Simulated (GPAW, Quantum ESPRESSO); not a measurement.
A Quantum ESPRESSO input for a self-consistent single point of NaPt (P1, 2 atoms in the cell) (DFT, LDA (PZ), plane waves, GBRV 1.5 ultrasoft (LDA) pseudopotentials):

```fortran
&CONTROL
   calculation = 'scf'
   prefix = 'scf'
   outdir = './tmp/'
   pseudo_dir = './'
   verbosity = 'high'
   tprnfor = .true.
   tstress = .true.
/
&SYSTEM
   ibrav = 0
   nat = 2
   ntyp = 2
   ecutwfc = 40
   ecutrho = 320
   occupations = 'smearing'
   smearing = 'gaussian'
   degauss = 0.0036749
/
&ELECTRONS
   conv_thr = 1.0d-9
   mixing_beta = 0.3
/
ATOMIC_SPECIES
Na    22.9898  na_lda_v1.5.uspp.F.UPF
Pt   195.0840  pt_lda_v1.4.uspp.F.UPF
ATOMIC_POSITIONS {crystal}
Na    0.66305900    0.36639400    0.49971400
Pt    0.33694100    0.63360600    0.00028600
K_POINTS {automatic}
11 11 6  0 0 0
CELL_PARAMETERS {angstrom}
   2.85097000     0.00000000     0.00000000
  -1.42548500     2.46901200     0.00000000
   0.00000000     0.00000000     4.88983000
```

Translate this input to GPAW.

This is the input that was run; spellings and numerical settings could be chosen otherwise.

```python
from ase import Atoms
from ase.units import GPa
from gpaw import GPAW

atoms = Atoms(['Na', 'Pt'],
              cell=[[2.850970, 0.000000, 0.000000],
                    [-1.425485, 2.469012, 0.000000],
                    [0.000000, 0.000000, 4.889830]],
              scaled_positions=[[0.663059, 0.366394, 0.499714],
                                [0.336941, 0.633606, 0.000286]],
              pbc=True)

calc = GPAW(mode={'name': 'pw', 'ecut': 850},
            xc='LDA',
            kpts={'size': (11, 11, 6), 'gamma': True},
            occupations={'name': 'methfessel-paxton', 'width': 0.05, 'order': 0},
            nbands=-10,
            convergence={'density': 1e-05},
            symmetry={'symmorphic': False, 'tolerance': 0.0005},
            maxiter=100,
            txt='-')

atoms.calc = calc

energy = atoms.get_potential_energy()
print('Energy (eV):', round(energy, 6))
forces = atoms.get_forces()
print('Forces (eV/Ang):')
print(forces.round(5))
stress = atoms.get_stress()
print('Stress (GPa, Voigt):', (stress / GPa).round(4))
```

Basis, cutoffs, solver keys and any potentials are the target program's own. This input uses DFT LDA (Perdew-Wang 92), plane waves, GPAW PAW datasets LDA (gpaw-data 1.0.1). LDA parametrisations can differ slightly between programs.

The starting cell comes from a database of computed structures (which also holds hypothetical and non-ambient phases and stackings), without a prior relaxation at this level. Its atoms were displaced at random from the sites of space group no. 187.
